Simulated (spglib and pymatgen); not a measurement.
Simulated powder pattern, Cu Kα1, λ = 1.54056 Å (kinematic, ideal powder, no thermal factors, no anomalous dispersion; the 14 strongest lines at most, above 1 %, up to 2θ = 90°):

```csv
2θ (°),I/Imax (%)
12.90,58
18.10,31
18.46,29
28.86,38
29.33,36
32.05,37
32.26,46
38.66,37
39.74,67
41.35,50
43.82,100
44.83,25
50.08,23
56.99,38
```

To which candidate does the pattern belong?
A) In(MoSe)3, P6₃/m (No. 176), a = b = 9.2076 Å, c = 4.5134 Å, α = β = 90.00°, γ = 120.00°
B) Eu(AlSe2)2, Cccm (No. 66), a = 6.2230 Å, b = 10.9075 Å, c = 10.9408 Å, α = β = γ = 90.00°
C) Eu(Mo3Se4)2, R-3, hexagonal axes (No. 148), a = b = 9.6042 Å, c = 12.1201 Å, α = β = 90.00°, γ = 120.00°
D) EuSeO3, P2₁/m (No. 11), a = 4.4319 Å, b = 5.4236 Å, c = 6.4499 Å, α = γ = 90.00°, β = 106.73°

C, Eu(Mo3Se4)2, R-3, hexagonal axes (No. 148), a = b = 9.6042 Å, c = 12.1201 Å, α = β = 90.00°, γ = 120.00°

Other candidates: Eu(AlSe2)2, DFT-relaxed, Materials Project mp-1103552; In(MoSe)3, DFT-relaxed, Materials Project mp-20152; EuSeO3, DFT-relaxed, Materials Project mp-755177.

Coordinates from mp-1104114 of the Materials Project (computed, not measured). Analysis: spglib and pymatgen, 0.01 Å.
